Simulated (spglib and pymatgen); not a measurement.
Film: Dy2InNi2, Cmmm (No. 65), a = 3.8434 Å, b = 14.1449 Å, c = 3.6888 Å, α = β = γ = 90.00°.

Substrate: TiO2, P4₂/mnm (No. 136), a = b = 4.5998 Å, c = 2.9592 Å, α = β = γ = 90.00°; face (100).

Task: How well do low-index faces of Dy2InNi2 match TiO2 (100)? Give a small common cell within about 3 % in length and 1 % in angle.

Result: This is not unique; one that fits is lattice matching after Zur and McGill, cells up to 250 Å², about 3 % in length and 1 % in angle, strain as put on the film; geometry alone, chemistry at the interface ignored.

```tsv
film face	film meshes	substrate meshes	area (Å²)	side 1 (Å)	side 2 (Å)	angle (°)	strain 1 (%)	strain 2 (%)
(100)	2	8	108.9	7.50	14.99	75.7	+1.6	+2.6
(010)	8	8	108.9	7.50	14.99	75.7	-2.5	-1.7
(001)	6	12	163.3	11.84	13.80	90.0	+2.7	-2.4
(110)	4	8	108.9	7.50	14.99	75.7	+1.6	-0.8
```

TiO2: Structure: Materials Project mp-2657, relaxed with DFT.

Coordinates from mp-1068319 of the Materials Project (computed, not measured). By spglib and pymatgen, symprec 0.01 Å.
